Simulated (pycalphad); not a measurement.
An equivalent pycalphad script:

```python
from pycalphad import Database, equilibrium, calculate, variables as v
import numpy as np
db = Database('COST507.tdb')
comps = ['CU', 'NI', 'VA']
phases = ['FCC_A1', 'LIQUID']
eq = equilibrium(db, comps, phases, {v.X('NI'): 0.0214, v.T: np.arange(1950, 499, -50), v.P: 101325, v.N: 1}, output=['HM', 'SM'])
```

Computed with pycalphad from the COST 507 light-alloy database (1999), at 1 atm. The database dates from 1999; later assessments differ in places, in temperatures and in the compounds included. Phase fractions are per mole of atoms. Kinetics are ignored, which matters at the lower temperatures.

Results at three of the temperatures:

```
T = 1950.00 K, P = 101325 Pa, N = 1 mol of atoms
G = -125863 J/mol, H = 61645 J/mol, S = 96.16 J/(mol K)  (SER reference)
chemical potentials (J/mol): Cu -124879, Ni -170861
phase             fraction      x(Cu)      x(Ni)
LIQUID              1.0000     0.9786     0.0214
```

```
T = 1750.00 K, P = 101325 Pa, N = 1 mol of atoms
G = -106968 J/mol, H = 55319 J/mol, S = 92.74 J/(mol K)  (SER reference)
chemical potentials (J/mol): Cu -106133, Ni -145138
phase             fraction      x(Cu)      x(Ni)
LIQUID              1.0000     0.9786     0.0214
```

```
T = 1500.00 K, P = 101325 Pa, N = 1 mol of atoms
G = -84377 J/mol, H = 47423 J/mol, S = 87.87 J/(mol K)  (SER reference)
chemical potentials (J/mol): Cu -83722, Ni -114360
phase             fraction      x(Cu)      x(Ni)
LIQUID              1.0000     0.9786     0.0214
```

Changes of the phase set, refined by bisection:

```json
[
 {"T (°C)": "1097.7", "phases above": "liquid", "phases below": "fcc + liquid"},
 {"T (°C)": "1093.2", "phases above": "fcc + liquid", "phases below": "fcc"}
]
```
